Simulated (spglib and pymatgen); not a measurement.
**Sm₂Be₂GeO₇ structure problem**

An unreduced description of a crystal follows.

```
Sm2Be2GeO7
1.0
    0.00000     0.00000     4.89055
    7.56553    -7.56553     4.89055
    7.56553     0.00000     4.89055
Be Ge O Sm
4 2 14 4
Direct
  0.82944   0.12318   0.83693
  0.97586   0.62318   0.10457
  0.56180   0.85554   0.37221
  0.24350   0.35554   0.10457
  0.65265   0.48936   0.60457
  0.15265   0.98936   0.60457
  0.53476   0.91004   0.51096
  0.22928   0.84770   0.38789
  0.18890   0.06868   0.69818
  0.27054   0.41004   0.85682
  0.83004   0.98936   0.10457
  0.57602   0.34770   0.10457
  0.61640   0.56868   0.35232
  0.78251   0.66229   0.51096
  0.97526   0.48936   0.10457
  0.86415   0.81643   0.85682
  0.94115   0.31643   0.69818
  0.51260   0.13102   0.82125
  0.02279   0.16229   0.35232
  0.29270   0.63102   0.10457
  0.99803   0.14839   0.10457
  0.80727   0.64839   0.78651
  0.48921   0.33033   0.42263
  0.31609   0.83033   0.10457
```

### Question
What is the symmetry of this crystal? Give space group, standard cell and sites.

### Answer
Tetragonal, point group -42m, Pearson symbol tP24; the primitive cell holds 24 atoms. Sites, in one of the equivalent choices of origin:

Space group P-42₁m (No. 113); a = b = 7.5655 Å, c = 4.8906 Å, α = β = γ = 90.00°

| atom | site | symmetry | x | y | z |
|---|---|---|---|---|---|
| Sm | 4e | ..m | 0.3410 | 0.1590 | 0.5044 |
| Be | 4e | ..m | 0.6338 | 0.1338 | 0.0430 |
| Ge | 2a | -4.. | 0.0000 | 0.0000 | 0.0000 |
| O | 8f | 1 | 0.0793 | 0.1729 | 0.7908 |
| O | 2c | 2.mm | 0.5000 | 0.0000 | 0.1774 |
| O | 4e | ..m | 0.1417 | 0.3583 | 0.2817 |

Coordinates from mp-14416 of the Materials Project (computed, not measured). By spglib and pymatgen, symprec 0.01 Å.
